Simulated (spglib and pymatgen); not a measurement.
Space group Pm-3m (No. 221); a = b = c = 3.8403 Å, α = β = γ = 90.00°

```json
[
 {"atom": "Ir", "site": "3c", "symmetry": "4/mm.m", "x": "0.0000", "y": "0.5000", "z": "0.5000"},
 {"atom": "Rh", "site": "1a", "symmetry": "m-3m", "x": "0.0000", "y": "0.0000", "z": "0.0000"}
]
```

### Question
Expand the sites to the full conventional cell.

### Answer
4 atoms, in fractional coordinates:

```csv
atom,x,y,z
Ir,0.0000,0.5000,0.5000
Ir,0.5000,0.0000,0.5000
Ir,0.5000,0.5000,0.0000
Rh,0.0000,0.0000,0.0000
```

The structure is the DFT-relaxed one (GGA, GGA+U or r2SCAN) of Materials Project entry mp-1184771. By spglib and pymatgen, symprec 0.01 Å.
